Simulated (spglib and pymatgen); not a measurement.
**NdCoSb2: one structure**

Space group P4/nmm, origin choice 1 (No. 129); a = b = 4.3900 Å, c = 9.8599 Å, α = β = γ = 90.00°

| atom | site | symmetry | x | y | z |
|---|---|---|---|---|---|
| Nd | 2c | 4mm | 0.5000 | 0.0000 | 0.2560 |
| Co | 2b | -4m2 | 0.5000 | 0.5000 | 0.5000 |
| Sb | 2a | -4m2 | 0.0000 | 0.0000 | 0.0000 |
| Sb | 2c | 4mm | 0.0000 | 0.5000 | 0.3661 |

Question: List the spots of the zero-order Laue zone for the beam along [112].

Answer: one of each Friedel pair, out to 0.97 1/Å (kinematic intensities, thin crystal, no double diffraction; above 0.5 % of the strongest):

```
hkl      g (1/Å)  d (Å)  I (%)
-------  -------  -----  -----
1 -1 0     0.322  3.104    7.3
1 1 -1     0.338  2.961     28
2 0 -1     0.467  2.143    1.2
0 2 -1     0.467  2.143    1.2
2 -2 0     0.644  1.552    100
2 2 -2     0.675  1.480    0.8
3 -1 -1    0.727  1.375    6.7
1 -3 1     0.727  1.375    6.7
3 1 -2     0.748  1.336     42
1 3 -2     0.748  1.336     42
3 -3 0     0.966  1.035    0.8
```

The structure is the DFT-relaxed one (GGA, GGA+U or r2SCAN) of Materials Project entry mp-1078695. (spglib and pymatgen; tolerance 0.01 Å.)
